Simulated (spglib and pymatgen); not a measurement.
## Cu3Te2 in P4mm

Space group P4mm (No. 99); a = b = 4.0487 Å, c = 5.9633 Å, α = β = γ = 90.00°

```
atom  site  symmetry       x       y       z
----  ----  --------  ------  ------  ------
Cu      2c      2mm.  0.0000  0.5000  0.9935
Cu      1a       4mm  0.0000  0.0000  0.2721
Te      1a       4mm  0.0000  0.0000  0.7211
Te      1b       4mm  0.5000  0.5000  0.2898
```

The cell is strained by +3 % along [111]; perpendicular directions and fractional coordinates are kept.

Q: Which space group has the crystal after this change?

A: Monoclinic, point group m (order 2, from 8), Pearson symbol mS10. (No energy is implied.) Sites in one of the equivalent settings:

Space group Cm (No. 8); a = 5.8088 Å, b = 5.7258 Å, c = 6.0570 Å, α = γ = 90.00°, β = 91.69°

```tsv
atom	site	symmetry	x	y	z
Cu	4b	1	0.2500	0.2500	0.0065
Cu	2a	m	0.0000	0.0000	0.7279
Te	2a	m	0.0000	0.0000	0.2789
Te	2a	m	0.0000	0.5000	0.7102
```

Structure: Materials Project mp-1225676, relaxed with DFT. By spglib and pymatgen, symprec 0.01 Å.
